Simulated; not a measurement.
## 1T-CdClI monolayer in a perpendicular field

Aim: how the 1T-CdClI monolayer screens a field along its normal, and what the field does to its bands. A positive field points along +c.

Method: plane-wave DFT, PBE-D4, built-in PAW, in the first sound run; inputs show where later runs differ.

## (1) Set-up

The cell holds 3 atoms: 1 I, 1 Cd and 1 Cl. Cell: a = 4.120 Å, b = 4.120 Å, c = 35.629 Å, α = 90.0°, β = 90.0°, γ = 120.0°. Vacuum lies along c.

## (2) Relaxing the slab

The starting cell is a guess, so the in-plane lattice and the atoms are relaxed first, with the slab cut off from its images along the normal.

File input.yaml:

```yaml
crystal:
  lattice:
    - [4.12, 0.0, 0.0]
    - [-2.06, 3.5680246636, 0.0]
    - [0.0, 0.0, 35.6294012916]
  atoms:
    - { symbol: I, position: [0.6666666667, 0.3333333333, 0.4673106871] }
    - { symbol: Cd, position: [0.0, 0.0, 0.5075856861] }
    - { symbol: Cl, position: [0.3333333333, 0.6666666667, 0.5326893129] }
  periodic: [true, true, false]
kpoints:
  mp_grid: { grid: [12, 12, 1] }
hamiltonian:
  xc: pbe
  dispersion: d4
scf:
  occupations: { method: fermi_dirac, width: 0.05 }
  convergence: { dr2_threshold: 1.0e-09 }
relax:
  f_tol: 0.004
  max_steps: 90
  cell: {}
output:
  write_potential: true
  write_density: true
  volumetric_format: npy
```

The run is started by

```bash
$ dft run input.yaml --threads 4 --pin off --max-ram 6144MiB --backend cpu --events-out ev --progress --plain --runs-dir out
```

Numbers of over 12 decimals in the logs are rounded to 6 here.

The program printed:

```text
Warning: relax.cell: scf.convergence.dr2_threshold = 1e-9 eV is looser than the 1.97350067131e-10 eV advised for a relaxation that steers and ends on the stress (1e-10 eV for each atom of the cell: 3, times the square of relax.cell.stress_2d_tol = 0.05 N/m over 12.3 Å (the atoms' height at the walk's start and 5 Å past either face), 4.055e-2 GPa, over a crystal's default 0.05). What an SCF threshold leaves in a stress goes as its square root, and in the free energy as the threshold itself, and one threshold admits the most on a small cell: [figures from the program's tests cut] Set scf.convergence.dr2_threshold to 1.97350067131e-10 eV or tighter. [rest of the remark cut]
Engine: dft, x86_64-unknown-linux-gnu
Pseudopotentials: kind: paw
Pseudopotential: I, paw, valence charge 17, recommended cutoff 420 eV (normal), I.paw
Pseudopotential: Cd, paw, valence charge 20, recommended cutoff 420 eV (normal), Cd.paw
Pseudopotential: Cl, paw, valence charge 7, recommended cutoff 420 eV (normal), Cl.paw
Functional definition: PBE
  parameter kappa = 0.804
  parameter beta = 0.066725
  exchange = pbe_x(kappa = kappa, mu = beta*pi^2/3)
  correlation = pbe_c(beta = beta)
Crystal: 3 atoms, lattice volume = 523.762 Å³
Basis set: ecut = 420 eV, 10151 PW (Γ), exchange–correlation on 60×60×480 points (8 copies of the dense FFT grid, shifted against one another)
Bands: 27, of which v1, the nominal top of the filled ones, is band 22 counted from 1 (21 counted from 0)
Symmetry: 6 space group operations
Space group: P3m1 (ITA 156), of the structure as read, at distance tolerance 8.1e-5 Å
k-points: 19 of 144 (time reversal used)
Non-local potential: I, projectors of the file, l = 0: 2, l = 1: 2, l = 2: 2, l = 3: 2
Non-local potential: Cd, projectors of the file, l = 0: 3, l = 1: 2, l = 2: 2, l = 3: 1
Non-local potential: Cl, projectors of the file, l = 0: 2, l = 1: 2, l = 2: 2
PAW form: soft (Blöchl's): semilocal exchange-correlation on the pseudo side does not see the compensation charge
PAW one-centre angular grid: I, 590 points (default); XC on 64 Gauss nodes
PAW one-centre angular grid: Cd, 590 points (default); XC on 64 Gauss nodes
PAW one-centre angular grid: Cl, 110 points (default); XC on 64 Gauss nodes
Initial density: superposition of atomic densities (neutral atoms: chi_scale 0, normalization atom), corrected by the library's trained network
Initial wavefunctions: pseudopotential atomic-orbital guess
Functional: x = pbe(κ = 0.804, μ = 0.219515), c = pbe(β = 0.066725)
SCF iter   1: F=—  HF=-16849.045211 eV  |F-HF|=—  |Δ(HF+E_count)|=         —  Δρ=6.56e-4  dr2=1.07e-2  ethr=1.77e-3  ⟨swp⟩=18.3  Hψ=4336  notcnv=0
preconditioner: auto → Resta (q_TF=auto, 1.806 Å⁻¹)  ε∞=1.5  [insulator: Δε(μ)=2.985 eV  Ē_g=12.188 eV  σ=0.050 eV  W_gap=1.00  n_scr=50 (ndim 8)  ℏωp=8.3 eV  f_vac=0.828  D(μ)=0.00/eV (n_scr^D=0)  ε∞_Penn≈1.5  vacuum switching on, ρ_ref=1.1e-2 e/Å³]
SCF iter   2: F=—  HF=-16849.046926 eV  |F-HF|=—  |Δ(HF+E_count)|=   1.72e-3  Δρ=5.23e-4  dr2=5.88e-3  ethr=2.43e-5  ⟨swp⟩=4.1  Hψ=1510  notcnv=0  defer=19
SCF iter   3: F=—  HF=-16849.046009 eV  |F-HF|=—  |Δ(HF+E_count)|=   9.17e-4  Δρ=2.10e-4  dr2=4.02e-4  ethr=1.34e-5  ⟨swp⟩=3.2  Hψ=822  notcnv=0  defer=18
SCF iter   4: F=—  HF=-16849.046359 eV  |F-HF|=—  |Δ(HF+E_count)|=   3.50e-4  Δρ=9.51e-5  dr2=4.51e-5  ethr=9.13e-7  ⟨swp⟩=3.5  Hψ=1178  notcnv=0  defer=18
SCF iter   5: F=—  HF=-16849.046379 eV  |F-HF|=—  |Δ(HF+E_count)|=   2.00e-5  Δρ=3.92e-5  dr2=6.83e-6  ethr=1.02e-7  ⟨swp⟩=2.9  Hψ=949  notcnv=0  defer=18
SCF iter   6: F=—  HF=-16849.046375 eV  |F-HF|=—  |Δ(HF+E_count)|=   4.53e-6  Δρ=9.58e-6  dr2=4.63e-7  ethr=1.55e-8  ⟨swp⟩=2.9  Hψ=1038  notcnv=0  defer=18
SCF iter   7: F=—  HF=-16849.046436 eV  |F-HF|=—  |Δ(HF+E_count)|=   6.15e-5  Δρ=3.37e-6  dr2=3.56e-8  ethr=1.05e-9  ⟨swp⟩=3.0  Hψ=1116  notcnv=0  defer=18
SCF iter   8: F=—  HF=-16849.046436 eV  |F-HF|=—  |Δ(HF+E_count)|=   7.05e-8  Δρ=5.66e-7  dr2=1.97e-9  ethr=8.10e-11  ⟨swp⟩=3.3  Hψ=1112  notcnv=0  defer=18
SCF iter   9: F=-16849.046436 eV  HF=-16849.046436 eV  |F-HF|=1.19e-9  |Δ(HF+E_count)|=   9.47e-9  Δρ=3.13e-7  dr2=4.50e-10  ethr=2.27e-12  ⟨swp⟩=12.4  Hψ=3725  notcnv=0
SCF 1 converged in 9 iterations: F = -16849.046436 eV  dr2 = 4.50e-10
  greatest PAW one-centre occupation: 1.000 electrons in one spin orbital (limit 2), on the Cd atom at site 1 (counted from 0), in its partial waves of l = 0
relax step   1: F+E_penalty+E_count = -16849.04643641 eV  Δ(F+E_penalty+E_count) = +0.000e0 eV  max|allowed force component| = 2.589e0 eV/Å  Δτ_max = 0.0000 Å  P = +6.640 N/m  Ω = 523.762 Å³  fix = [c, alpha, beta]  reactions: c +0.000 N/m  (9 SCF iters, accepted)
Crystal: 3 atoms, lattice volume = 530.060 Å³
Basis set: ecut = 420 eV, 10211 PW (Γ), exchange–correlation on 60×60×480 points (8 copies of the dense FFT grid, shifted against one another)
Initial density: handed on by an earlier stage of this run
Initial wavefunctions: those handed on with the density
iter 1 solved again at ethr=6.33e-5 eV; its pass at ethr=3.10e-3 eV (dr2=2.78e-2 eV) is discarded
SCF iter   1: F=—  HF=-16849.757443 eV  |F-HF|=—  |Δ(HF+E_count)|=         —  Δρ=2.54e-3  dr2=2.72e-2  ethr=6.33e-5  ⟨swp⟩=2.6  Hψ=4168  notcnv=0
preconditioner: auto → Resta (q_TF=auto, 1.802 Å⁻¹)  ε∞=1.5  [insulator: Δε(μ)=2.575 eV  Ē_g=11.918 eV  σ=0.050 eV  W_gap=1.00  n_scr=50 (ndim 8)  ℏωp=8.2 eV  f_vac=0.820  D(μ)=0.00/eV (n_scr^D=0)  ε∞_Penn≈1.5  vacuum switching on, ρ_ref=1.0e-2 e/Å³]
SCF iter   2: F=—  HF=-16849.751993 eV  |F-HF|=—  |Δ(HF+E_count)|=   5.45e-3  Δρ=1.26e-3  dr2=4.91e-3  ethr=6.17e-5  ⟨swp⟩=3.2  Hψ=836  notcnv=0
SCF iter   3: F=—  HF=-16849.751856 eV  |F-HF|=—  |Δ(HF+E_count)|=   1.37e-4  Δρ=5.30e-4  dr2=2.58e-3  ethr=1.12e-5  ⟨swp⟩=4.2  Hψ=1389  notcnv=0  defer=6
SCF iter   4: F=—  HF=-16849.751613 eV  |F-HF|=—  |Δ(HF+E_count)|=   2.43e-4  Δρ=1.72e-4  dr2=3.49e-4  ethr=5.86e-6  ⟨swp⟩=2.9  Hψ=806  notcnv=0  defer=6
SCF iter   5: F=—  HF=-16849.751581 eV  |F-HF|=—  |Δ(HF+E_count)|=   3.25e-5  Δρ=4.94e-5  dr2=9.60e-6  ethr=7.92e-7  ⟨swp⟩=2.8  Hψ=722  notcnv=0  defer=6
SCF iter   6: F=—  HF=-16849.751568 eV  |F-HF|=—  |Δ(HF+E_count)|=   1.29e-5  Δρ=1.76e-5  dr2=1.26e-6  ethr=2.18e-8  ⟨swp⟩=3.2  Hψ=1010  notcnv=0  defer=6
SCF iter   7: F=—  HF=-16849.751632 eV  |F-HF|=—  |Δ(HF+E_count)|=   6.36e-5  Δρ=4.57e-6  dr2=6.59e-8  ethr=2.85e-9  ⟨swp⟩=2.8  Hψ=897  notcnv=0  defer=6
SCF iter   8: F=—  HF=-16849.751632 eV  |F-HF|=—  |Δ(HF+E_count)|=   4.55e-8  Δρ=1.18e-6  dr2=4.37e-9  ethr=1.50e-10  ⟨swp⟩=3.5  Hψ=1097  notcnv=0  defer=6
[...]
SCF iter   7: F=—  HF=-16849.960753 eV  |F-HF|=—  |Δ(HF+E_count)|=   5.01e-5  Δρ=4.48e-6  dr2=7.60e-8  ethr=6.95e-9  ⟨swp⟩=3.3  Hψ=1010  notcnv=0  defer=17
SCF iter   8: F=—  HF=-16849.960753 eV  |F-HF|=—  |Δ(HF+E_count)|=   7.84e-8  Δρ=1.76e-6  dr2=1.17e-8  ethr=1.73e-10  ⟨swp⟩=2.7  Hψ=1013  notcnv=0  defer=17
SCF iter   9: F=-16849.960753 eV  HF=-16849.960753 eV  |F-HF|=3.20e-10  |Δ(HF+E_count)|=  5.97e-10  Δρ=4.01e-7  dr2=6.24e-10  ethr=2.27e-12  ⟨swp⟩=9.7  Hψ=4119  notcnv=0
SCF 3 converged in 9 iterations: F = -16849.960753 eV  dr2 = 6.24e-10
relax step   3: F+E_penalty+E_count = -16849.96075288 eV  Δ(F+E_penalty+E_count) = -2.091e-1 eV  max|allowed force component| = 2.419e-1 eV/Å  Δτ_max = 0.1915 Å  P = +0.072 N/m  Ω = 520.589 Å³  energy of the carried Pulay correction = +1.043e-4 eV  fix = [c, alpha, beta]  reactions: c +0.000 N/m  (9 SCF iters, accepted)
[...]
relax step   4: F+E_penalty+E_count = -16849.97091681 eV  Δ(F+E_penalty+E_count) = -1.016e-2 eV  max|allowed force component| = 5.755e-3 eV/Å  Δτ_max = 0.0542 Å  P = -0.137 N/m  Ω = 514.893 Å³  energy of the carried Pulay correction = +2.932e-4 eV  fix = [c, alpha, beta]  reactions: c -0.000 N/m  (9 SCF iters, accepted)
[...]
relax step   5: F+E_penalty+E_count = -16849.97121360 eV  Δ(F+E_penalty+E_count) = -2.968e-4 eV  max|allowed force component| = 1.144e-2 eV/Å  Δτ_max = 0.0038 Å  P = -0.089 N/m  Ω = 513.391 Å³  energy of the carried Pulay correction = +3.434e-4 eV  fix = [c, alpha, beta]  reactions: c -0.000 N/m  (7 SCF iters, accepted)
[...]
relax step   6: F+E_penalty+E_count = -16849.97139491 eV  Δ(F+E_penalty+E_count) = -1.813e-4 eV  max|allowed force component| = 2.406e-3 eV/Å  Δτ_max = 0.0014 Å  P = -0.011 N/m  Ω = 511.856 Å³  energy of the carried Pulay correction = +3.948e-4 eV  fix = [c, alpha, beta]  reactions: c -0.000 N/m  (7 SCF iters, accepted)
Initial wavefunctions: pseudopotential atomic-orbital guess (no wavefunctions were taken with the density)
iter 1 solved again at ethr=3.39e-6 eV; its pass at ethr=3.10e-3 eV (dr2=1.49e-3 eV) is discarded
SCF iter   1: F=—  HF=-16849.970972 eV  |F-HF|=—  |Δ(HF+E_count)|=         —  Δρ=1.64e-5  dr2=2.34e-7  ethr=3.39e-6  ⟨swp⟩=4.0  Hψ=5725  notcnv=0
eigensolver tolerance schedule: the retry pair's looser diagonalisation over-reported the residual by 6369.08 of it (diagonalisation noise at an unbounded share of the residual, at the tolerance the schedule requests for it); recorded, not acted on — ethr = c·dr2/N_el stays at c = 1.0e-1
preconditioner: auto → Resta (q_TF=auto, 1.812 Å⁻¹)  ε∞=1.5  [insulator: Δε(μ)=2.425 eV  Ē_g=11.753 eV  σ=0.050 eV  W_gap=1.00  n_scr=38 (ndim 8)  ℏωp=8.4 eV  f_vac=0.808  D(μ)=0.00/eV (n_scr^D=0)  ε∞_Penn≈1.5  vacuum switching on, ρ_ref=1.0e-2 e/Å³]
SCF iter   2: F=—  HF=-16849.971034 eV  |F-HF|=—  |Δ(HF+E_count)|=   6.24e-5  Δρ=7.55e-6  dr2=7.20e-8  ethr=5.32e-10  ⟨swp⟩=5.2  Hψ=1718  notcnv=0
SCF iter   3: F=—  HF=-16849.971034 eV  |F-HF|=—  |Δ(HF+E_count)|=   5.45e-8  Δρ=2.37e-6  dr2=5.42e-8  ethr=1.64e-10  ⟨swp⟩=2.9  Hψ=899  notcnv=0
SCF iter   4: F=—  HF=-16849.971034 eV  |F-HF|=—  |Δ(HF+E_count)|=   1.36e-9  Δρ=9.27e-7  dr2=1.73e-8  ethr=1.23e-10  ⟨swp⟩=3.5  Hψ=941  notcnv=0
iter 5 met the thresholds in force, and the SCF goes on: an eigenvalue changes by 3.06 meV, over its tolerance of 1.11 meV (output.eigenvalues, Limitations)
SCF iter   5: F=-16849.971034 eV  HF=-16849.971034 eV  |F-HF|=4.95e-10  |Δ(HF+E_count)|=   2.27e-9  Δρ=3.05e-7  dr2=6.11e-10  ethr=2.27e-12  ⟨swp⟩=21.5  Hψ=4557  notcnv=0
SCF iter   6: F=-16849.971034 eV  HF=-16849.971034 eV  |F-HF|=6.18e-11  |Δ(HF+E_count)|=  9.82e-10  Δρ=8.53e-8  dr2=2.29e-11  ethr=1.39e-12  ⟨swp⟩=7.8  Hψ=2973  notcnv=0
SCF 7 converged in 6 iterations: F = -16849.971034 eV  dr2 = 2.29e-11
relax step   7: F+E_penalty+E_count = -16849.97103419 eV  Δ(F+E_penalty+E_count) = +3.607e-4 eV  max|allowed force component| = 2.433e-3 eV/Å  Δτ_max = 0.0000 Å  P = -0.012 N/m  Ω = 511.856 Å³  fix = [c, alpha, beta]  reactions: c -0.000 N/m  stress off target by 1.23e-2 N/m on what of the cell is left free  SCF on the basis re-selected at this cell (its energy is not comparable with the rows above)  (6 SCF iters)
basis re-selected at this cell: Δ(F+E_penalty+E_count) = +3.607e-4 eV, ΔP = -0.001 N/m vs the last step (what re-selecting the basis moved, of the pressure what is left beyond the Pulay correction that the steps carried, after the strain that the cell walked since its last selection, with what the two solves' SCF thresholds leave and, on support functions, any second-order correction that the steps lacked; it is no m [...]
WARN: The output density's exchange-correlation potential varies sharply where the density is thin. Do not read a vacuum level from v_tot or v_xc, or from such a field of the output density. On a cell that repeats whose density bears no net charge and no dipole along the vacuum's axis use v_es (v_loc + v_h of the components); under efield.dipole_correction with no amplitude use v_es + v_field, which holds any externa [...]
SCF converged after 6 iterations
an eigenvalue changed by more than its tolerance at an iteration that met the thresholds in force, so the SCF went on 1 time: the last check found none over its tolerance
Free energy (F): -16849.971034 eV
Harris-Foulkes:  -16849.971034 eV  (|F-HF|=6.18e-11)
Internal energy: -16849.971034 eV  (E = F + TS)
E sigma→0 (E₀):  -16849.971034 eV
Fermi energy:    -5.015891 eV
--- Per-component energies (eV) ---
  E_band       = -1447.867079
  E_kinetic    = 853.812024
  E_local      = -96833.215702  (includes V_loc(G=0)·N_el)
  E_nonlocal   = -27.379688
  E_hartree    = 47992.659472
  E_xc         = -410.789106
  E_vxc        = -470.687087  (∫ρ·V_xc dr)
  E_paw        = -9560.150896  (= ΣΔE_a)
  E_vpaw       = -955.715289  (= ΣTr[D̂ρ^β])
  E_aug_tail   = 0.000106  (compensation charges beyond the density's cutoff)
  E_ewald      = 41135.780043
  E_disp       = -0.687287  (pairwise vdW)
  E_smearing   = -0.000000  (= −TS)
  E_closure    = 0.000000  (closes the sum)
  Σ components = -16849.971034   (vs F -16849.971034, Δ=0.00e0)
--- Forces (eV/Å), atoms counted from 1 ---
  atom   1  I      0.00000000    -0.00000000    -0.00002670
  atom   2  Cd     0.00000000    -0.00000000    -0.00240612
  atom   3  Cl     0.00000000     0.00000000     0.00243314
  max |Σ_I F_I| component: 3.28e-7 eV/Å
--- 2D stress c σ (N/m, compression-positive) ---
       -0.012269      -0.000000      -0.000000
        0.000000      -0.012269      -0.000000
       -0.000000      -0.000000      -0.000000
  P = ½ c Tr σ = -0.0123 N/m
--- Band table (eV; the first three rows and the last of 19) ---
  k-point 0: bands = [... 18 lower, -8.1855, -7.8451, -6.2608, -6.2608, -3.8362, -1.5425 (-1.5425°), -0.5509 (-0.5523°), -0.0642, ... 1 higher]
  k-point 1: bands = [... 18 lower, -8.2210, -7.8119, -6.5648, -6.3105, -3.6548, -1.2677 (-1.2677°), -0.5182 (-0.5191°), -0.0468, ... 1 higher]
  k-point 2: bands = [... 18 lower, -8.3197, -7.7354, -7.2084, -6.4351, -3.2968, -0.9775 (-0.9775°), -0.4380 (-0.4382°), 0.1216, ... 1 higher]
  k-point 18: bands = [... 18 lower, -9.1395, -8.8213, -7.7127, -7.1691, -3.0560, -0.1990, 0.4332, 1.1077, ... 1 higher]
  ° read free of the cell's end (the report's vacuum.weakly_bound_levels)
--- Relaxed structure (6 steps of the walk, 6 accepted, 1 SCFs on fresh bases) ---
  F+E_penalty+E_count = -16849.97103419 eV   max|allowed force component| = 2.433e-3 eV/Å   (the final SCF, on the basis selected at the relaxed cell)
  cell:  # Å, volume = 511.8559 Å³
    - [4.072905, -1.742862833640984e-18, 0]
    - [-2.036453, 3.527239, 0]
    - [0, 0, 35.6294012916]
  atoms:
    - { symbol: I, position: [0.666667, 0.333333, 0.456141] }
    - { symbol: Cd, position: [-8.6345262274401e-19, 0, 0.506686] }
    - { symbol: Cl, position: [0.333333, 0.666667, 0.544758] }
```

The job ended after 37 s (4 threads of AMD EPYC 7B13 (Zen 3), shared host; peak memory 0.97 GiB; 2.4 min of CPU time).

Step by step:

```tsv
step	energy less that of the first step (eV)	largest force component (eV/Å)	volume (Å³)
1	0.0000	2.5889	523.76
2	-0.7052	1.2279	530.06
3	-0.9143	0.2419	520.59
4	-0.9245	0.0058	514.89
5	-0.9248	0.0114	513.39
6	-0.9250	0.0024	511.86
7*	-0.9246	0.0024	511.86
```

Relaxation steps marked * repeat the geometry before them on a plane-wave basis chosen anew for their cell, so energy and pressure can jump there.

The run keeps the 6 symmetry operations that it works with, so distortions that break them were not tested.

```tsv
cell as run	before	after	change
a (Å)	4.120	4.073	-1.1 %
b (Å)	4.120	4.073	-1.1 %
```

The atoms that moved most (Å, along periodic axes as changes of fractional coordinates times the final cell, across vacuum about the mean position):

```tsv
atom	dx	dy	dz	length
Cl3	0.000	0.000	0.430	0.430
I1	0.000	0.000	-0.398	0.398
Cd2	0.000	0.000	-0.032	0.032
```

Final coordinates:

```xyz
3
Lattice="4.0729 0.0000 0.0000 -2.0365 3.5272 0.0000 0.0000 0.0000 35.6294" Properties=species:S:1:pos:R:3
I     2.0365    1.1757   16.2520
Cd    0.0000    0.0000   18.0529
Cl    0.0000    2.3515   19.4094
```

This step gave:

- gap on the k-mesh: 2.425 eV

The lattice constant a goes from 4.120 to 4.073 Å.

(Part 1 of 4 ends here.)

[Logs are printed without paths, hosts, clocks, repeated set-up lines and the standing remarks that a program may print on its own settings, such as how far it seeks lower states.]

[Hosts, paths, dates, database ids (printed as entryN), source tags and the programs' standing remarks are cut or masked in the printed files.]

[Maps of the electrostatic potential energy from the program leave out the sawtooth potential of an applied field or a dipole correction, so their vacuum need not be flat; planar profiles and work functions include it.]
